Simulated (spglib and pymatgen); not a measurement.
**SrRuO3: a form to analyse**

An unreduced description of a crystal follows.

```yaml
crystal:
  lattice:
    - [-0.02518, 2.29233, -5.02038]
    - [-5.24420, -1.57428, -0.69252]
    - [1.36438, 5.38500, -0.58162]
  atoms:
    - { symbol: O, position: [0.64345, 0.63198, 0.06274] }
    - { symbol: O, position: [0.68826, 0.67679, 0.56274] }
    - { symbol: O, position: [0.23307, 0.22160, 0.06274] }
    - { symbol: O, position: [0.73307, 0.13198, 0.06274] }
    - { symbol: O, position: [0.14345, 0.72160, 0.06274] }
    - { symbol: O, position: [0.18826, 0.17679, 0.56274] }
    - { symbol: Ru, position: [0.43826, 0.92679, 0.06274] }
    - { symbol: Ru, position: [0.93826, 0.42679, 0.06274] }
    - { symbol: Sr, position: [0.68826, 0.17679, 0.56274] }
    - { symbol: Sr, position: [0.18826, 0.67679, 0.56274] }
```

Task: Reduce this cell to its standard setting and name the space group.

Result: Tetragonal, point group 4/mmm, Pearson symbol tI20; the primitive cell holds 10 atoms. Sites, in one of the equivalent choices of origin:

Space group I4/mcm (No. 140); a = b = 5.519 Å, c = 7.992 Å, α = β = γ = 90.00°

| atom | site | symmetry | x | y | z |
|---|---|---|---|---|---|
| Sr | 4b | -42m | 0.0000 | 0.5000 | 0.2500 |
| Ru | 4c | 4/m.. | 0.0000 | 0.0000 | 0.0000 |
| O | 8h | m.2m | 0.2948 | 0.2052 | 0.0000 |
| O | 4a | 422 | 0.0000 | 0.0000 | 0.2500 |

Structure: Materials Project mp-4525, relaxed with DFT. Worked out with spglib and pymatgen to 0.01 Å.
